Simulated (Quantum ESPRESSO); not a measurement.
# Refining one setting for CaBi3 (Pm-3m, 4 atoms in the cell)

```xyz
4
Lattice="5.0417 0.0000 0.0000 0.0000 5.0417 0.0000 0.0000 0.0000 5.0417" Properties=species:S:1:pos:R:3 pbc="T T T"
Ca     2.5208     2.5208     2.5208
Bi     2.5208     0.0000     0.0000
Bi     0.0000     2.5208     0.0000
Bi     0.0000     0.0000     2.5208
```

Method: PBEsol, PseudoDojo standard norm-conserving (PBESOL) pseudopotentials (plane waves; Quantum ESPRESSO 7.5).

The starting cell comes from a database of computed structures (which also holds hypothetical and non-ambient phases and stackings), without a prior relaxation at this level. Its lattice was rescaled by a random factor within 2.5 % of one. In the base run, with a pressure of about -3 GPa the cell is away from its equilibrium volume at this level.

Held fixed: ecutwfc = 70 Ry; occupations = smearing; smearing = fermi-dirac; degauss = 0.0099958 Ry; potentials = {Ca: Ca.upf, Bi: Bi.upf}; conv_thr = 1e-10 Ry.

ΔF is the free energy per atom less that of the last row (automatic 13 13 13 0 0 0).

The series runs over K_POINTS = automatic 1 1 1 0 0 0; automatic 2 2 2 0 0 0; automatic 3 3 3 0 0 0; automatic 4 4 4 0 0 0; automatic 5 5 5 0 0 0; automatic 6 6 6 0 0 0; automatic 7 7 7 0 0 0; automatic 9 9 9 0 0 0; automatic 10 10 10 0 0 0; automatic 13 13 13 0 0 0.

### Question
From which setting on does the pressure stay within 1 GPa of the last one?

### Answer
From K_POINTS = automatic 2 2 2 0 0 0 on; the one before it is off by 10 GPa. The value it settles on is -3.3 GPa at this level of theory and with the other settings as held.

### Question
From which setting on does the energy stay within 10 meV/atom of the last one?

### Answer
From K_POINTS = automatic 5 5 5 0 0 0 on; the one before it is off by 19 meV/atom.

```
K_POINTS                  ΔF (meV/atom)  pressure (GPa)  k-points  plane waves  rough core time (s)
------------------------  -------------  --------------  --------  -----------  -------------------
automatic 1 1 1 0 0 0            1869.4            7.01         1         8409                   20
automatic 2 2 2 0 0 0              41.1           -3.10         4         8578                   30
automatic 3 3 3 0 0 0              17.7           -3.11         4         8566                   40
automatic 4 4 4 0 0 0             -19.4           -3.45        10         8586                   70
automatic 5 5 5 0 0 0              1.94           -3.35        10         8586                   60
automatic 6 6 6 0 0 0              1.92           -3.31        20         8596                  100
automatic 7 7 7 0 0 0               5.1           -3.25        20         8582                  100
automatic 9 9 9 0 0 0              0.50           -3.32        35         8586                  200
automatic 10 10 10 0 0 0          -0.73           -3.34        56         8586                  200
automatic 13 13 13 0 0 0           0.00           -3.33        84         8590                  400
```
